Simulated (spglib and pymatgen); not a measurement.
Space group P-1 (No. 2); a = 7.4757 Å, b = 7.4773 Å, c = 13.0748 Å, α = 79.07°, β = 84.55°, γ = 60.12°

```tsv
atom	site	symmetry	x	y	z
Ho	2i	1	0.1682	0.4377	0.1921
Ho	2i	1	0.4987	0.7676	0.1922
Al	2i	1	0.8337	0.4819	0.0550
Al	2i	1	0.8326	0.0209	0.4387
Al	2i	1	0.1666	0.3533	0.4410
Al	2i	1	0.1655	0.6173	0.6706
Al	2i	1	0.5066	0.0562	0.3292
Al	2i	1	0.1599	0.7304	0.3306
Al	2i	1	0.4998	0.1480	0.0551
Al	2i	1	0.1673	0.8175	0.0461
Al	2i	1	0.4995	0.3139	0.5589
Al	2i	1	0.1639	0.1018	0.8167
Al	2i	1	0.6311	0.3075	0.1845
Al	2i	1	0.0415	0.1031	0.1838
Pt	2i	1	0.4918	0.3880	0.3611
Pt	2i	1	0.1716	0.1716	0.0002
Pt	2i	1	0.1667	0.2953	0.6388
Pt	2i	1	0.1749	0.0460	0.3625
Pt	1e	-1	0.5000	0.5000	0.0000
```

Primitive lattice vectors (Å):
```
 7.4757   0.0000   0.0000
 3.7247   6.4836   0.0000
 1.2417   2.1447  12.8378
```

Task: Give the reciprocal lattice vectors (with 2π) and the volume of the Brillouin zone.

Result: rows in 1/Å:
```
 0.8405  -0.4828  -0.0006
 0.0000   0.9691  -0.1619
 0.0000   0.0000   0.4894
```

Zone volume 0.3986 Å⁻³.

Task: How many irreducible k-points remain of a Γ-centred 4×4×2 mesh, with time reversal?

Result: 20 of 32.

Coordinates from mp-1212326 of the Materials Project (computed, not measured). (spglib and pymatgen; tolerance 0.01 Å.)
